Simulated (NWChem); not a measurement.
Isomers of C2H7BFN, each optimised at B3LYP/6-31G* with NWChem, gas phase unless a solvent is named. Flexible species stand in one conformer each, which need not be the lowest. Pople sets run with spherical d functions.

A: B(F)N(C)C
B: CNB(C)F
C: CB(N)CF
D: CCB(F)N

### Question
Rank them by dipole (D), B3LYP/6-31G*, lowest first.

### Answer
C (1.54), B (2.07), D (2.14), A (2.24)
